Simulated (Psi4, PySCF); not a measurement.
Intermolecular potential of CH4S ··· Na+ (SMILES CS and [Na+]) (charge +1), singlet. Monomers: optimised at B3LYP-D3(BJ) (def2-TZVP), held rigid. Orientation: lowest of the rigid-body minima from ten starts at GFN2-xTB (searched outside a hard wall at short contacts). R is the distance of the centres of mass, along which the second monomer moves. The shortest distances reach bonding range, where SAPT0 and rigid monomers are unreliable.

- RHF/LANL2DZ = PySCF with restricted Hartree-Fock/LANL2DZ, with its core potentials past Ne, no counterpoise correction
- RMP2/6-31G* = PySCF with restricted MP2 (frozen core)/6-31G*, spherical d, no counterpoise correction
- RKS-B3LYP/LANL2DZ = PySCF 2.14.0 with restricted B3LYP/LANL2DZ, with its core potentials past Ne, no counterpoise correction
- SAPT0/jun-cc-pVDZ, all electrons correlated (Psi4)

Interaction energies in kJ/mol; the last columns give the difference from SAPT0:

| R / Å | RHF/LANL2DZ | RMP2/6-31G* | RKS-B3LYP/LANL2DZ | SAPT0/jun-cc-pVDZ | RHF/LANL2DZ − SAPT0/jun-cc-pVDZ | RMP2/6-31G* − SAPT0/jun-cc-pVDZ | RKS-B3LYP/LANL2DZ − SAPT0/jun-cc-pVDZ |
|---|---|---|---|---|---|---|---|
| 2.96 | -67.95 | -85.82 | -68.65 | -72.16 | 4.22 | -13.66 | 3.51 |
| 3.15 | -73.82 | -86.05 | -74.25 | -74.56 | 0.75 | -11.49 | 0.32 |
| 3.32 | -72.64 | -81.53 | -73.12 | -71.87 | -0.78 | -9.67 | -1.25 |
| 3.55 | -66.57 | -72.49 | -67.27 | -64.96 | -1.61 | -7.53 | -2.31 |
| 3.72 | -60.86 | -65.25 | -61.73 | -59.03 | -1.84 | -6.22 | -2.70 |
| 3.93 | -53.72 | -56.65 | -54.71 | -51.78 | -1.94 | -4.87 | -2.93 |
| 4.25 | -43.91 | -45.27 | -44.89 | -41.95 | -1.96 | -3.31 | -2.94 |
| 4.52 | -37.02 | -37.49 | -37.83 | -35.14 | -1.88 | -2.35 | -2.69 |
| 5.06 | -26.77 | -26.34 | -27.09 | -25.17 | -1.60 | -1.17 | -1.92 |
| 5.76 | -18.60 | -17.85 | -18.45 | -17.30 | -1.30 | -0.55 | -1.15 |
| 6.75 | -12.31 | -11.41 | -11.98 | -11.28 | -1.03 | -0.13 | -0.70 |
| 8.07 | -7.83 | -6.99 | -7.46 | -7.19 | -0.64 | 0.20 | -0.27 |

RHF/LANL2DZ is furthest from SAPT0/jun-cc-pVDZ at 2.96 (4.22 kJ/mol, above); its mean absolute difference over the points is 1.63 kJ/mol.

RMP2/6-31G* is furthest from SAPT0/jun-cc-pVDZ at 2.96 (-13.66 kJ/mol, below); its mean absolute difference over the points is 5.10 kJ/mol.

RKS-B3LYP/LANL2DZ is furthest from SAPT0/jun-cc-pVDZ at 2.96 (3.51 kJ/mol, above); its mean absolute difference over the points is 1.89 kJ/mol.
